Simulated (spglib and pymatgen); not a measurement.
## TmBeCu$_{4}$ in R3m

```cif
data_Be3Cu12Tm3
_chemical_formula_sum 'Tm3 Be3 Cu12'
_space_group_name_H-M_alt 'R3m :H'
_space_group_IT_number 160
_space_group_name_Hall 'R 3 -2"'
_cell_length_a 4.88848
_cell_length_b 4.88848
_cell_length_c 11.45551
_cell_angle_alpha 90.000
_cell_angle_beta 90.000
_cell_angle_gamma 120.000
loop_
_atom_site_label
_atom_site_type_symbol
_atom_site_symmetry_multiplicity
_atom_site_Wyckoff_symbol
_atom_site_fract_x
_atom_site_fract_y
_atom_site_fract_z
_atom_site_occupancy
Tm1 Tm 3 a 0.00000 0.00000 0.99801 1
Be1 Be 3 a 0.00000 0.00000 0.37960 1
Cu1 Cu 9 b 0.16849 0.33699 0.20903 1
Cu2 Cu 3 a 0.00000 0.00000 0.74528 1
```

Q: Do the factor-group analysis of the Γ-point phonons.

A: Point group 3m, 6 atoms in the primitive cell, 18 modes. Γ = 5A1 + A2 + 6E. Acoustic: A1 + E. IR active: 4A1 + 5E. Raman active: 4A1 + 5E. Silent: A2. (Labels as in phonopy's character tables, standard setting.)

Coordinates from mp-1216565 of the Materials Project (computed, not measured). Worked out with spglib and pymatgen to 0.01 Å.
